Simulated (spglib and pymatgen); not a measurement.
ErInNi structure problem

Given:

```
ErInNi
1.0
    7.37663     0.00000     0.00000
   -3.68832     6.38835     0.00000
    0.00000     0.00000     3.71372
Er In Ni
3 3 3
Direct
  0.00000   0.58903   0.50000
  0.58903   0.00000   0.50000
  0.41097   0.41097   0.50000
  0.25533   0.00000   0.00000
  0.74467   0.74467   0.00000
  0.00000   0.25533   0.00000
  0.33333   0.66667   0.00000
  0.66667   0.33333   0.00000
  0.00000   0.00000   0.50000
```

Q: Find the space group, the conventional cell and the occupied Wyckoff positions.

A: Hexagonal, point group -6m2, Pearson symbol hP9; the primitive cell holds 9 atoms. Sites, in one of the equivalent choices of origin:

Space group P-62m (No. 189); a = 7.377 Å, b = 7.377 Å, c = 3.714 Å, α = 90.00°, β = 90.00°, γ = 120.00°

```tsv
atom	site	symmetry	x	y	z
Er	3g	m2m	0.4110	0.4110	0.5000
In	3f	m2m	0.0000	0.2553	0.0000
Ni	2c	-6..	0.3333	0.6667	0.0000
Ni	1b	-62m	0.0000	0.0000	0.5000
```

Coordinates from mp-31427 of the Materials Project (computed, not measured). By spglib and pymatgen, symprec 0.01 Å.
